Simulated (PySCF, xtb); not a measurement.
C₄H₉O, SMILES C(C[CH2])CO, multiplicity 2. Other conformers were not sampled.

Harmonic wavenumbers (cm⁻¹) from GFN2-xTB in xtb at its own minimum, in rising order: 85, 97, 131, 247, 339, 363, 440, 508, 797, 821, 919, 973, 1043, 1071, 1097, 1133, 1169, 1183, 1256, 1285, 1311, 1332, 1355, 1404, 1454, 1482, 1486, 2831, 2861, 2957, 2980, 2986, 2988, 3135, 3180, 3543.

Question: What does r2SCAN-D4/def2-SVP in PySCF 2.14.0 give at its own minimum? (Estimate from the structure and the level; the computed values follow.)

Answer: 106, 147, 180, 250, 319, 363, 479, 516, 782, 815, 896, 956, 1038, 1090, 1110, 1117, 1175, 1214, 1299, 1314, 1351, 1388, 1411, 1432, 1437, 1463, 1491, 2941, 2965, 3003, 3035, 3068, 3088, 3135, 3253, 3818. Paired by order, the mean absolute difference is 41 cm⁻¹ and the zero-point energies are 74.7 and 76.4 kcal/mol.
